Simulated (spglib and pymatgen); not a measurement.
Space group Pmc2₁ (No. 26); a = 3.609 Å, b = 6.997 Å, c = 5.923 Å, α = β = γ = 90.00°

| atom | site | symmetry | x | y | z |
|---|---|---|---|---|---|
| Mn | 2b | m.. | 0.5000 | 0.0790 | 0.9647 |
| Mn | 2a | m.. | 0.0000 | 0.4274 | 0.0282 |
| Si | 2b | m.. | 0.5000 | 0.6218 | 0.2424 |
| Ni | 2b | m.. | 0.5000 | 0.3179 | 0.3607 |
| Ni | 2a | m.. | 0.0000 | 0.1988 | 0.6480 |
| Ge | 2a | m.. | 0.0000 | 0.1219 | 0.2560 |

How many optical modes are there at Γ, of which symmetry, and which show in IR and Raman spectra?

Point group mm2, 12 atoms in the primitive cell, 36 modes. Γ = 12A1 + 6A2 + 6B1 + 12B2. Acoustic: A1 + B1 + B2. IR active: 11A1 + 5B1 + 11B2. Raman active: 11A1 + 6A2 + 5B1 + 11B2. Silent: none. (Labels as in phonopy's character tables, standard setting.)

Coordinates from mp-1221860 of the Materials Project (computed, not measured). Worked out with spglib and pymatgen to 0.01 Å.
